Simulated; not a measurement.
# Which site? a vacancy of O in a frame of glassy nearly rigid 77ZrO2-23SiO2 (mol %) from 1800 K (90 atoms), part 4 of 4

Aim: make a vacancy of O at several sites of a frame of glassy nearly rigid 77ZrO2-23SiO2 (mol %) from 1800 K (90 atoms), relax each, and compare their energies.

Kohn-Sham DFT, PBE, PAW (set soft_1), plane waves.

The cell: 23 Zr, 7 Si and 60 O. The network of bonds at the start is that of the classical potential that made the cell. Sampling is at Γ alone, for a cell whose shortest periodic width is 11 Å.

So far. Step 8 (Vacancy of O, site O44): The relaxation converged after 38 steps, 1.71 eV below its start, with a largest force component of 0.033 eV/Å.

### 9. Vacancy of O, site O89

The site has 3 bonded neighbours (Zr3) at 2.14 Å on average. 

input.yaml

```yaml
crystal:
  lattice:
    - [10.716, 0.0, 0.0]
    - [0.0, 10.716, 0.0]
    - [0.0, 0.0, 10.716]
  atoms:
    [... atom lines 1 to 85 left out ...]
    - { symbol: O, position: [0.98344, 0.46378, 0.0307] }
    - { symbol: O, position: [0.24962, 0.10892, 0.5914] }
    - { symbol: O, position: [0.59758, 0.61737, 0.78374] }
    - { symbol: O, position: [0.125, 0.14201, 0.86248] }
magnetization:
  spin_polarized: true
kpoints:
  mp_grid: { grid: [1, 1, 1] }
hamiltonian:
  xc: pbe
  pseudopotentials: { kind: paw, paw: { folder: soft_1 } }
scf:
  occupations: { method: fermi_dirac, width: 0.025 }
  lower_state_search: "off"
output:
  forces: true
  eigenvalues: true
relax:
  f_tol: 0.05
  max_steps: 90
```

On the command line:

```console
$ dft run input.yaml --threads 4 --pin off --max-ram 8192MiB --backend cpu --events-out ev --progress --plain --runs-dir out
```

Numbers of over 12 decimals in the logs are rounded to 6 here.

The log of the run:

```text
[...]
Crystal: 89 atoms, lattice volume = 1230.547 Å³
Basis set: ecut = 420 eV, 23871 PW (Γ), exchange–correlation on 144×144×144 points (8 copies of the dense FFT grid, shifted against one another)
Bands: 419, of which v1, the nominal top of the filled ones, is band 329 counted from 1 (328 counted from 0)
Symmetry: 1 space group operations
[...]
k-points: 1
[...]
Starting moments: Σ|m| = 1.8 μB on 3 of 89 sites
[...]
SCF iter   1: F=—  HF=-134314.299907 eV  |F-HF|=—  |Δ(HF+E_count)|=         —  Δρ=3.42e-2 (↑3.20e-2 ↓3.42e-2)  dr2=1.14e2  dr2_m=3.22e-1  M=0.001 μB ∫|m|=0.470 μB  β_m=0.30  ethr=3.10e-3  ⟨swp⟩=6.0  Hψ=2913  notcnv=0  defer=124
[...]
SCF iter   3: F=—  HF=-134288.028236 eV  |F-HF|=—  |Δ(HF+E_count)|=    1.19e1  Δρ=1.08e-2 (↑1.07e-2 ↓1.08e-2)  dr2=6.70e0  dr2_m=9.14e-2  M=0.000 μB ∫|m|=0.205 μB  β_m=0.30  ethr=3.10e-3  ⟨swp⟩=3.0  Hψ=1478  notcnv=0  defer=160
[...]
SCF iter   7: F=—  HF=-134287.065900 eV  |F-HF|=—  |Δ(HF+E_count)|=   3.60e-2  Δρ=1.07e-3 (↑9.27e-4 ↓1.07e-3)  dr2=2.14e-2  dr2_m=6.69e-3  M=0.000 μB ∫|m|=0.071 μB  β_m=0.30  ethr=9.99e-6  ⟨swp⟩=2.0  Hψ=1311  notcnv=0  defer=163
[...]
SCF iter   9: F=—  HF=-134287.093081 eV  |F-HF|=—  |Δ(HF+E_count)|=   1.74e-2  Δρ=1.76e-4 (↑1.54e-4 ↓1.76e-4)  dr2=2.08e-3  dr2_m=2.19e-5  M=-0.000 μB ∫|m|=0.011 μB  β_m=0.71  ethr=2.05e-6  ⟨swp⟩=2.0  Hψ=1301  notcnv=0  defer=163
[...]
SCF iter  12: F=-134287.095366 eV  HF=-134287.095382 eV  |F-HF|=1.60e-5  |Δ(HF+E_count)|=   2.05e-5  Δρ=2.62e-5 (↑2.62e-5 ↓2.51e-5)  dr2=2.95e-5  dr2_m=5.00e-7  M=-0.000 μB ∫|m|=0.002 μB  β_m=0.73  ethr=9.50e-9  ⟨swp⟩=14.0  Hψ=4320  notcnv=0
SCF iter  13: F=-134287.095383 eV  HF=-134287.095382 eV  |F-HF|=1.00e-6  |Δ(HF+E_count)|=   1.52e-7  Δρ=6.33e-6 (↑5.84e-6 ↓6.33e-6)  dr2=2.04e-6  dr2_m=1.24e-7  M=-0.000 μB ∫|m|=0.001 μB  ethr=4.48e-9  ⟨swp⟩=2.0  Hψ=2409  notcnv=0
[...]
SCF 1 converged in 13 iterations: F = -134287.095383 eV  dr2 = 2.04e-6
[...]
relax step   1: F+E_penalty+E_count = -134287.09538312 eV  Δ(F+E_penalty+E_count) = +0.000e0 eV  max|allowed force component| = 5.751e-1 eV/Å  Δτ_max = 0.0000 Å  (13 SCF iters, dr2 threshold 6.25e-5 eV, accepted)
[... from here on, the SCF cycles and remarks between the steps are left out ...]
relax step   2: F+E_penalty+E_count = -134287.15777331 eV  Δ(F+E_penalty+E_count) = -6.239e-2 eV  max|allowed force component| = 2.971e-1 eV/Å  Δτ_max = 0.0789 Å  (6 SCF iters, dr2 threshold 2.07e-5 eV, accepted)
relax step   3: F+E_penalty+E_count = -134287.18531918 eV  Δ(F+E_penalty+E_count) = -2.755e-2 eV  max|allowed force component| = 2.586e-1 eV/Å  Δτ_max = 0.0280 Å  (6 SCF iters, dr2 threshold 5.52e-6 eV, accepted)
relax step   4: F+E_penalty+E_count = -134287.17033818 eV  Δ(F+E_penalty+E_count) = +1.498e-2 eV  max|allowed force component| = 4.078e-1 eV/Å  Δτ_max = 0.2000 Å  (7 SCF iters, dr2 threshold 1.78e-5 eV, rejected (line search))
relax step   5: F+E_penalty+E_count = -134287.22462196 eV  Δ(F+E_penalty+E_count) = -3.930e-2 eV  max|allowed force component| = 1.071e-1 eV/Å  Δτ_max = 0.0975 Å  (10 SCF iters, accepted)
relax step   6: F+E_penalty+E_count = -134287.24495132 eV  Δ(F+E_penalty+E_count) = -2.033e-2 eV  max|allowed force component| = 1.693e-1 eV/Å  Δτ_max = 0.1000 Å  (11 SCF iters, accepted)
relax step   7: F+E_penalty+E_count = -134287.26053231 eV  Δ(F+E_penalty+E_count) = -1.558e-2 eV  max|allowed force component| = 2.299e-1 eV/Å  Δτ_max = 0.0661 Å  (7 SCF iters, dr2 threshold 4.92e-6 eV, accepted)
relax step   8: F+E_penalty+E_count = -134287.29799863 eV  Δ(F+E_penalty+E_count) = -3.747e-2 eV  max|allowed force component| = 4.404e-1 eV/Å  Δτ_max = 0.1653 Å  (7 SCF iters, dr2 threshold 5.29e-5 eV, accepted)
relax step   9: F+E_penalty+E_count = -134287.38166785 eV  Δ(F+E_penalty+E_count) = -8.367e-2 eV  max|allowed force component| = 8.228e-1 eV/Å  Δτ_max = 0.1959 Å  (6 SCF iters, dr2 threshold 1.00e-4 eV, accepted)
relax step  10: F+E_penalty+E_count = -134287.41267945 eV  Δ(F+E_penalty+E_count) = -3.101e-2 eV  max|allowed force component| = 1.156e0 eV/Å  Δτ_max = 0.1748 Å  (6 SCF iters, dr2 threshold 1.00e-4 eV, accepted)
relax step  11: F+E_penalty+E_count = -134287.64091112 eV  Δ(F+E_penalty+E_count) = -2.282e-1 eV  max|allowed force component| = 6.801e-1 eV/Å  Δτ_max = 0.2000 Å  (7 SCF iters, dr2 threshold 1.00e-4 eV, accepted)
relax step  12: F+E_penalty+E_count = -134287.69895788 eV  Δ(F+E_penalty+E_count) = -5.805e-2 eV  max|allowed force component| = 7.472e-1 eV/Å  Δτ_max = 0.1064 Å  (6 SCF iters, dr2 threshold 1.00e-4 eV, accepted)
relax step  13: F+E_penalty+E_count = -134287.81457786 eV  Δ(F+E_penalty+E_count) = -1.156e-1 eV  max|allowed force component| = 2.434e-1 eV/Å  Δτ_max = 0.2000 Å  (7 SCF iters, dr2 threshold 1.00e-4 eV, accepted)
relax step  14: F+E_penalty+E_count = -134287.72109190 eV  Δ(F+E_penalty+E_count) = +9.349e-2 eV  max|allowed force component| = 4.783e-1 eV/Å  Δτ_max = 0.2000 Å  (9 SCF iters, dr2 threshold 6.29e-6 eV, rejected (line search))
relax step  15: F+E_penalty+E_count = -134287.88132020 eV  Δ(F+E_penalty+E_count) = -6.674e-2 eV  max|allowed force component| = 1.404e-1 eV/Å  Δτ_max = 0.0627 Å  (11 SCF iters, accepted)
relax step  16: F+E_penalty+E_count = -134287.89194596 eV  Δ(F+E_penalty+E_count) = -1.063e-2 eV  max|allowed force component| = 1.504e-1 eV/Å  Δτ_max = 0.0943 Å  (10 SCF iters, accepted)
relax step  17: F+E_penalty+E_count = -134287.89217467 eV  Δ(F+E_penalty+E_count) = -2.287e-4 eV  max|allowed force component| = 1.331e-1 eV/Å  Δτ_max = 0.0505 Å  (7 SCF iters, dr2 threshold 7.52e-6 eV, accepted)
relax step  18: F+E_penalty+E_count = -134287.90184479 eV  Δ(F+E_penalty+E_count) = -9.670e-3 eV  max|allowed force component| = 5.162e-2 eV/Å  Δτ_max = 0.0347 Å  (6 SCF iters, dr2 threshold 1.39e-5 eV, accepted)
relax step  19: F+E_penalty+E_count = -134287.90248316 eV  Δ(F+E_penalty+E_count) = -6.384e-4 eV  max|allowed force component| = 4.839e-2 eV/Å  Δτ_max = 0.0074 Å  (7 SCF iters, accepted)
SCF converged after 7 iterations
Magnetization: 0.0000 μB (329.0000 up, 329.0000 down)
Absolute magnetization: 0.0000 μB (∫|ρ↑−ρ↓|, with the PAW one-centre terms)
[...]
Per-site moments (μB) at R_I (Å): [(8.554406839733376e-10, 0.833448), (2.627394092091743e-9, 0.814907), (-2.04957459918823e-9, 0.811131), (-1.624784211655538e-8, 0.849501), (2.3049954582826513e-9, 0.808084), [...]
Free energy (F): -134287.902483 eV
[...]
Internal energy: -134287.902483 eV  (E = F + TS)
E sigma→0 (E₀):  -134287.902483 eV
Entropy (-TS):   -0.000000 eV (-0.000 meV/atom)
Fermi energy:    9.977029 eV
[...]
Σ components = -134287.902483   (vs F -134287.902483, Δ=0.00e0)
--- Forces (eV/Å), atoms counted from 1 ---
  atom   1  Zr     0.01509244     0.00809808    -0.00245672
  atom   2  Zr    -0.00961331    -0.00230548    -0.01361815
  atom   3  Zr     0.01175427     0.01692812     0.00954712
  atom   4  Zr    -0.02985147    -0.01489679     0.00392997
[...]
atom  89  O     -0.00044444    -0.00307124    -0.00022531
  max |Σ_I F_I| component: 1.21e-4 eV/Å
--- Band table (eV) ---
[...]
--- Relaxed structure (19 steps of the walk, 17 accepted, 0 SCFs on fresh bases) ---
  F+E_penalty+E_count = -134287.90248316 eV   max|allowed force component| = 4.839e-2 eV/Å
  atoms:
    - { symbol: Zr, position: [0.185454, 0.827771, 0.317576] }
    - { symbol: Zr, position: [1.017018, 0.337385, 0.429957] }
    - { symbol: Zr, position: [0.328358, 0.647576, 0.614307] }
    - { symbol: Zr, position: [0.477661, 0.794435, 0.387882] }
[...]
- { symbol: O, position: [0.133079, 0.145893, 0.861427] }
```

Run time: 5.7 min. Hardware: 4 threads of Intel Xeon Platinum 8375C at 2.90GHz (Ice Lake), shared host; peak memory 2.9 GiB.

The relaxation converged after 19 steps, 0.807 eV below its start, with a largest force component of 0.048 eV/Å.

### 10. Vacancy of O, site O59

The site has 2 bonded neighbours (ZrSi) at 1.84 Å on average. 

input.yaml, the sections that differ from step 9:

```yaml
crystal:
  lattice:
    - [10.716, 0.0, 0.0]
    - [0.0, 10.716, 0.0]
    - [0.0, 0.0, 10.716]
  atoms:
    [... atom lines 1 to 55 left out ...]
    - { symbol: O, position: [0.87298, 0.0038, 0.74635] }
    - { symbol: O, position: [0.51632, 0.14372, 0.02658] }
    - { symbol: O, position: [0.58391, 0.90392, 0.22493] }
    - { symbol: O, position: [0.75692, 0.58528, 0.47583] }
    - { symbol: O, position: [0.37622, 0.35563, 0.90557] }
    - { symbol: O, position: [0.81541, 0.53736, 0.74798] }
    - { symbol: O, position: [0.03415, 0.70567, 0.32801] }
    [... atom lines 63 to 89 left out ...]
# magnetization, kpoints, hamiltonian, scf, output, relax: as in step 9
```

The log of the run:

```text
[...]
Crystal: 89 atoms, lattice volume = 1230.547 Å³
Basis set: ecut = 420 eV, 23871 PW (Γ), exchange–correlation on 144×144×144 points (8 copies of the dense FFT grid, shifted against one another)
Bands: 419, of which v1, the nominal top of the filled ones, is band 329 counted from 1 (328 counted from 0)
Symmetry: 1 space group operations
[...]
k-points: 1
[...]
Starting moments: Σ|m| = 1.2 μB on 2 of 89 sites
[...]
SCF iter   1: F=—  HF=-134312.290998 eV  |F-HF|=—  |Δ(HF+E_count)|=         —  Δρ=3.32e-2 (↑3.31e-2 ↓3.32e-2)  dr2=1.18e2  dr2_m=1.01e-1  M=0.401 μB ∫|m|=0.890 μB  β_m=0.30  ethr=3.10e-3  ⟨swp⟩=6.0  Hψ=2892  notcnv=0  defer=118
[...]
SCF iter   3: F=—  HF=-134289.040838 eV  |F-HF|=—  |Δ(HF+E_count)|=    8.83e0  Δρ=1.16e-2 (↑1.16e-2 ↓1.16e-2)  dr2=9.16e0  dr2_m=4.92e-2  M=0.000 μB ∫|m|=0.158 μB  β_m=0.30  ethr=3.10e-3  ⟨swp⟩=2.0  Hψ=1339  notcnv=0  defer=161
[...]
SCF iter   7: F=—  HF=-134287.554455 eV  |F-HF|=—  |Δ(HF+E_count)|=   3.16e-2  Δρ=9.44e-4 (↑8.97e-4 ↓9.44e-4)  dr2=2.83e-2  dr2_m=3.60e-3  M=0.000 μB ∫|m|=0.060 μB  β_m=0.30  ethr=1.06e-5  ⟨swp⟩=2.0  Hψ=1155  notcnv=0  defer=168
[...]
SCF iter   9: F=—  HF=-134287.588573 eV  |F-HF|=—  |Δ(HF+E_count)|=   2.25e-2  Δρ=1.65e-4 (↑1.65e-4 ↓1.63e-4)  dr2=2.43e-3  dr2_m=1.98e-5  M=0.000 μB ∫|m|=0.008 μB  β_m=0.75  ethr=2.73e-6  ⟨swp⟩=3.0  Hψ=1158  notcnv=0  defer=168
[...]
SCF iter  12: F=-134287.591555 eV  HF=-134287.591560 eV  |F-HF|=4.79e-6  |Δ(HF+E_count)|=   4.83e-5  Δρ=2.35e-5 (↑1.91e-5 ↓2.35e-5)  dr2=2.10e-5  dr2_m=4.77e-7  M=0.000 μB ∫|m|=0.001 μB  β_m=0.75  ethr=9.50e-9  ⟨swp⟩=14.0  Hψ=4538  notcnv=0
SCF iter  13: F=-134287.591564 eV  HF=-134287.591564 eV  |F-HF|=8.33e-7  |Δ(HF+E_count)|=   3.73e-6  Δρ=9.44e-6 (↑9.44e-6 ↓7.96e-6)  dr2=3.78e-6  dr2_m=1.37e-7  M=0.000 μB ∫|m|=0.001 μB  ethr=3.19e-9  ⟨swp⟩=3.0  Hψ=2454  notcnv=0
[...]
SCF 1 converged in 13 iterations: F = -134287.591564 eV  dr2 = 3.78e-6
[...]
relax step   1: F+E_penalty+E_count = -134287.59156446 eV  Δ(F+E_penalty+E_count) = +0.000e0 eV  max|allowed force component| = 2.356e0 eV/Å  Δτ_max = 0.0000 Å  (13 SCF iters, dr2 threshold 6.25e-5 eV, accepted)
[... from here on, the SCF cycles and remarks between the steps are left out ...]
relax step   2: F+E_penalty+E_count = -134287.82419049 eV  Δ(F+E_penalty+E_count) = -2.326e-1 eV  max|allowed force component| = 1.524e0 eV/Å  Δτ_max = 0.1241 Å  (5 SCF iters, dr2 threshold 1.00e-4 eV, accepted)
relax step   3: F+E_penalty+E_count = -134287.98549037 eV  Δ(F+E_penalty+E_count) = -1.613e-1 eV  max|allowed force component| = 3.981e-1 eV/Å  Δτ_max = 0.1012 Å  (6 SCF iters, dr2 threshold 1.00e-4 eV, accepted)
relax step   4: F+E_penalty+E_count = -134287.86060018 eV  Δ(F+E_penalty+E_count) = +1.249e-1 eV  max|allowed force component| = 1.091e0 eV/Å  Δτ_max = 0.2000 Å  (8 SCF iters, dr2 threshold 1.08e-5 eV, rejected (line search))
relax step   5: F+E_penalty+E_count = -134288.04380438 eV  Δ(F+E_penalty+E_count) = -5.831e-2 eV  max|allowed force component| = 1.054e-1 eV/Å  Δτ_max = 0.1000 Å  (10 SCF iters, accepted)
relax step   6: F+E_penalty+E_count = -134288.03271609 eV  Δ(F+E_penalty+E_count) = +1.109e-2 eV  max|allowed force component| = 1.778e-1 eV/Å  Δτ_max = 0.1000 Å  (10 SCF iters, rejected (line search))
relax step   7: F+E_penalty+E_count = -134288.05267353 eV  Δ(F+E_penalty+E_count) = -8.869e-3 eV  max|allowed force component| = 5.939e-2 eV/Å  Δτ_max = 0.0416 Å  (9 SCF iters, accepted)
relax step   8: F+E_penalty+E_count = -134288.04691488 eV  Δ(F+E_penalty+E_count) = +5.759e-3 eV  max|allowed force component| = 3.451e-1 eV/Å  Δτ_max = 0.0500 Å  (9 SCF iters, rejected (line search))
relax step   9: F+E_penalty+E_count = -134288.05500108 eV  Δ(F+E_penalty+E_count) = -2.328e-3 eV  max|allowed force component| = 4.580e-2 eV/Å  Δτ_max = 0.0201 Å  (9 SCF iters, accepted)
SCF converged after 9 iterations
Magnetization: 0.0000 μB (329.0000 up, 329.0000 down)
Absolute magnetization: 0.0000 μB (∫|ρ↑−ρ↓|, with the PAW one-centre terms)
[...]
Per-site moments (μB) at R_I (Å): [(-1.7303475717125048e-9, 0.825201), (-5.23550246390798e-10, 0.814576), (-3.3703596695154406e-8, 0.836541), (-1.6684426788676234e-8, 0.866277), (-6.774055783646915e-10, [...]
Free energy (F): -134288.055001 eV
[...]
Internal energy: -134288.055001 eV  (E = F + TS)
E sigma→0 (E₀):  -134288.055001 eV
Fermi energy:    9.099794 eV
[...]
Σ components = -134288.055001   (vs F -134288.055001, Δ=0.00e0)
--- Forces (eV/Å), atoms counted from 1 ---
  atom   1  Zr    -0.00218746    -0.00375608     0.00332762
  atom   2  Zr    -0.02593688    -0.02370564    -0.03819967
  atom   3  Zr    -0.01919054    -0.01085219     0.00897768
  atom   4  Zr     0.00562619    -0.00573367    -0.01221568
[...]
atom  89  O      0.01893380    -0.01833889    -0.00801937
  max |Σ_I F_I| component: 1.70e-5 eV/Å
--- Band table (eV) ---
[...]
--- Relaxed structure (9 steps of the walk, 6 accepted, 0 SCFs on fresh bases) ---
  F+E_penalty+E_count = -134288.05500108 eV   max|allowed force component| = 4.580e-2 eV/Å
  atoms:
    - { symbol: Zr, position: [0.180655, 0.828720, 0.317479] }
    - { symbol: Zr, position: [0.996851, 0.335427, 0.420233] }
    - { symbol: Zr, position: [0.292779, 0.672641, 0.632629] }
    - { symbol: Zr, position: [0.470050, 0.800562, 0.404142] }
[...]
- { symbol: O, position: [0.123282, 0.144295, 0.862368] }
```

Run time: 2.9 min. Hardware: 4 threads; peak memory 2.9 GiB.

The relaxation converged after 9 steps, 0.463 eV below its start, with a largest force component of 0.046 eV/Å.

The surroundings of the place of the removed atom, after relaxation: 15 atoms, nearest first, with positions taken from that point. Atoms keep their numbers of the cell before the removal, where the removed atom was number 59.

| atom | x | y | z | distance (Å) | bonds |
| --- | --- | --- | --- | --- | --- |
| Si24 | 1.07 | -0.94 | -0.14 | 1.43 | 3 |
| Zr3 | -0.49 | 2.05 | 0.72 | 2.23 | 5 |
| O39 | 1.47 | 2.27 | 0.09 | 2.70 | 3 |
| O83 | 2.55 | -0.58 | -0.76 | 2.73 | 2 |
| O44 | 0.71 | -2.39 | -1.27 | 2.80 | 3 |
| O41 | 1.54 | -2.12 | 1.02 | 2.81 | 3 |
| O73 | -0.04 | 1.09 | 2.61 | 2.82 | 3 |
| O33 | -2.92 | -0.45 | -0.11 | 2.96 | 2 |
| O71 | -0.69 | 3.18 | -0.96 | 3.39 | 3 |
| Si29 | -0.11 | -2.28 | -2.71 | 3.54 | 4 |
| O49 | -2.68 | 1.89 | 1.45 | 3.58 | 3 |
| Si25 | -0.65 | -0.14 | 3.53 | 3.60 | 4 |
| O65 | 0.47 | -0.98 | -3.47 | 3.64 | 2 |
| O67 | -1.74 | -2.21 | -2.33 | 3.65 | 3 |
| O52 | -2.12 | -0.67 | 2.96 | 3.70 | 3 |

The column of bonds counts only the pairs O-Zr within 2.88 Å, O-Si within 2.16 Å; other neighbours, such as metal atoms beside each other in a compound, aren't counted, and periodic images can show an atom twice.

The largest move is 0.19 Å, by Si24.

### 11. The sites compared

All these cells hold the same atoms, so their energies can be compared with no chemical potential.

| site | neighbours | mean distance (Å) | atoms within 6 Å | energy over the best site (eV) | before relaxation (eV) | gain on relaxing (eV) |
| --- | --- | --- | --- | --- | --- | --- |
| O83 | Si2 | 1.61 | 65 | 0.00 | 0.20 | 1.51 |
| O44 | ZrSi2 | 1.90 | 65 | 0.03 | 0.43 | 1.71 |
| O87 | Zr2Si | 2.11 | 65 | 0.58 | 0.07 | 0.80 |
| O59 | ZrSi | 1.84 | 65 | 0.84 | 0.00 | 0.46 |
| O89 | Zr3 | 2.14 | 70 | 0.99 | 0.50 | 0.81 |
| O58 | Zr4 | 2.27 | 64 | 1.30 | 0.16 | 0.17 |

Neighbours are those of the relaxed host within 2.88 Å (O-Zr), 2.08 Å (O-Si); other pairs aren't counted.

### 12. Findings

The cheapest site is O83 (2 neighbours, Si2); the dearest, O58 (4 neighbours, Zr4), costs 1.3 eV more. By coordination the energies over the best site are 0.00 to 0.84 eV with 2 neighbours, 0.03 to 0.99 eV with 3 neighbours and 1.30 eV with 4 neighbours. Relaxation changes the order: the best site before relaxing was O59.

Caveats: Defects are neutral and interact with their images. The reference ran with fermi-dirac smearing of 0.155 eV, but 6 of the 6 defect cells with fermi-dirac smearing of 0.025 eV, spin polarised. In a disordered cell the relaxation can also rearrange atoms far from the site. In the spin-polarised runs the search for a state of lower energy was switched off. Only 6 of the 60 O sites were tried; unless symmetry makes the others alike to these, a cheaper one may exist.

The DFT runs together took 33 min of wall time.

[Logs are printed without paths, hosts, clocks, repeated set-up lines and the standing remarks that a program may print on its own settings, such as how far it seeks lower states.]

[Hosts, paths, dates, database ids (printed as entryN), source tags and the programs' standing remarks are cut or masked in the printed files.]
